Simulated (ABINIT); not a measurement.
# A series of runs on CoPt (P4/mmm, 2 atoms in the cell)

```xyz
2
Lattice="2.6551 0.0000 0.0000 0.0000 2.6551 0.0000 0.0000 0.0000 3.6936" Properties=species:S:1:pos:R:3 pbc="T T T"
Co     0.0000     0.0000     0.0000
Pt     1.3275     1.3275     1.8468
```
Moments meant for the start (each program seeds them in its own way; μB, in the order of the atoms Co Pt): 3.0 1.0.

Base run A: LDA (PW92), PAW (JTH v2.0 LDA PAW) (ABINIT 10.0.3), self-consistent single point.

Its settings: pseudos = [Co.LDA_PW-JTH.xml, Pt.LDA_PW-JTH.xml]; ecut = 30 Ha; pawecutdg = 60 Ha; pawxcdev = 0; ixc = 7; nsppol = 2; occopt = 6; tsmear = 0.00499791 Ha; ngkpt = 7 7 5; nshiftk = 1; shiftk = 0 0 0; potentials = JTH v2.0 LDA PAW; nband = 22; kptopt = 1; nstep = 100; toldfe = 1e-09 Ha.

The starting cell comes from a database of computed structures (which also holds hypothetical and non-ambient phases and stackings), without a prior relaxation at this level. Its lattice was rescaled by a random factor within 2.5 % of one. The magnetic order is the one reached from the typed start; others were not searched systematically. In the base run, with a pressure of about -8 GPa the cell is away from its equilibrium volume at this level. Without a gap this mesh is coarse (it stands for a supercell whose shortest vector is 18 Å).

Run A gave: pressure (GPa) -8.31; size of the net moment (μB/atom) 1.04.

Runs:
- B: pseudos: [Co.LDA_PW-JTH.xml, Pt.LDA_PW-JTH.xml] → [Co.GGA_PBE-JTH.xml, Pt.GGA_PBE-JTH.xml]; ixc: 7 → 11; potentials: JTH v2.0 LDA PAW → JTH v2.0 PBE PAW [PBE]
- C: pseudos: [Co.LDA_PW-JTH.xml, Pt.LDA_PW-JTH.xml] → [Co.GGA_PBE-JTH.xml, Pt.GGA_PBE-JTH.xml]; ixc: 7 → -116133; potentials: JTH v2.0 LDA PAW → JTH v2.0 PBE PAW [PBEsol]
- D: pseudos: [Co.LDA_PW-JTH.xml, Pt.LDA_PW-JTH.xml] → [Co.GGA_PBE-JTH.xml, Pt.GGA_PBE-JTH.xml]; ixc: 7 → 15; potentials: JTH v2.0 LDA PAW → JTH v2.0 PBE PAW [RPBE]
- E: pseudos: [Co.LDA_PW-JTH.xml, Pt.LDA_PW-JTH.xml] → [Co.GGA_PBE-JTH.xml, Pt.GGA_PBE-JTH.xml]; ixc: 7 → 14; potentials: JTH v2.0 LDA PAW → JTH v2.0 PBE PAW [revPBE]
- F: pseudos: [Co.LDA_PW-JTH.xml, Pt.LDA_PW-JTH.xml] → [Co.GGA_PBE-JTH.xml, Pt.GGA_PBE-JTH.xml]; ixc: 7 → -106131; potentials: JTH v2.0 LDA PAW → JTH v2.0 PBE PAW [BLYP]
- G: pseudos: [Co.LDA_PW-JTH.xml, Pt.LDA_PW-JTH.xml] → [Co.GGA_PBE-JTH.xml, Pt.GGA_PBE-JTH.xml]; ixc: 7 → 23; potentials: JTH v2.0 LDA PAW → JTH v2.0 PBE PAW [Wu-Cohen GGA]
- H: pseudos: [Co.LDA_PW-JTH.xml, Pt.LDA_PW-JTH.xml] → [Co.GGA_PBE-JTH.xml, Pt.GGA_PBE-JTH.xml]; ixc: 7 → -109134; potentials: JTH v2.0 LDA PAW → JTH v2.0 PBE PAW [PW91]

What does run C change against A?

The pressure goes from -8.31 to -0.49 GPa and the size of the net moment goes from 1.04 to 1.09 μB/atom.

What does run G change against A?

The pressure goes from -8.31 to 1.20 GPa and the size of the net moment moves little (1.04 to 1.07 μB/atom).

What does run E change against A?

The pressure goes from -8.31 to 12.94 GPa and the size of the net moment goes from 1.04 to 1.09 μB/atom.

```tsv
run	pressure (GPa)	size of the net moment (μB/atom)
A	-8.31	1.04
B	9.38	1.08
C	-0.49	1.09
D	14.31	1.10
E	12.94	1.09
F	21.91	1.04
G	1.20	1.07
H	9.72	1.07
```
